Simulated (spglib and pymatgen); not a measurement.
Space group P6₃mc (No. 186); a = 4.7557 Å, b = 4.7557 Å, c = 7.5782 Å, α = 90.00°, β = 90.00°, γ = 120.00°

```json
[
 {"atom": "Yb", "site": "2a", "symmetry": "3m.", "x": "0.0000", "y": "0.0000", "z": "0.2577"},
 {"atom": "Zn", "site": "2b", "symmetry": "3m.", "x": "0.3333", "y": "0.6667", "z": "0.4415"},
 {"atom": "Pb", "site": "2b", "symmetry": "3m.", "x": "0.3333", "y": "0.6667", "z": "0.0419"}
]
```

All Pb atoms are moved by 0.15 Å along [010], the rest is kept.

Task: What space group results, and how do the sites split?

Result: Monoclinic, point group m (order 2, from 12), Pearson symbol mS12. Geometry alone; nothing is said of energy. Sites in one of the equivalent settings:

Space group Cc (No. 9); a = 4.7557 Å, b = 8.2371 Å, c = 7.5782 Å, α = β = γ = 90.00°

| atom | site | symmetry | x | y | z |
|---|---|---|---|---|---|
| Yb | 4a | 1 | 0.0000 | 0.0000 | 0.2577 |
| Zn | 4a | 1 | 0.0000 | 0.3333 | 0.4415 |
| Pb | 4a | 1 | 0.0315 | 0.3333 | 0.0419 |

Structure: Materials Project mp-1077097, relaxed with DFT. Analysis: spglib and pymatgen, 0.01 Å.
